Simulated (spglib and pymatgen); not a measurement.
Film: EuPd2, Fd-3m, origin choice 1 (No. 227), a = b = c = 7.7710 Å, α = β = γ = 90.00°.

Substrate: Cu, Fm-3m (No. 225), a = b = c = 3.5774 Å, α = β = γ = 90.00°; face (001).

Task: How well do low-index faces of EuPd2 match Cu (001)? Give a small common cell within about 3 % in length and 1 % in angle.

Result: One answer among several that fit: lattice matching after Zur and McGill, cells up to 250 Å², about 3 % in length and 1 % in angle, strain as put on the film; geometry alone, chemistry at the interface ignored.

```tsv
film face	film meshes	substrate meshes	area (Å²)	side 1 (Å)	side 2 (Å)	angle (°)	strain 1 (%)	strain 2 (%)
(001)	1	5	32.0	5.66	5.66	90.0	+2.9	+2.9
(110)	3	20	128.0	5.66	22.63	90.0	+2.9	-2.9
(111)	6	25	160.0	5.66	28.28	90.0	+2.9	-0.9
(211)	3	35	224.0	5.66	39.59	90.0	+2.9	-1.9
```

Cu: Structure: Materials Project mp-30, relaxed with DFT.

Coordinates from mp-1854 of the Materials Project (computed, not measured). By spglib and pymatgen, symprec 0.01 Å.
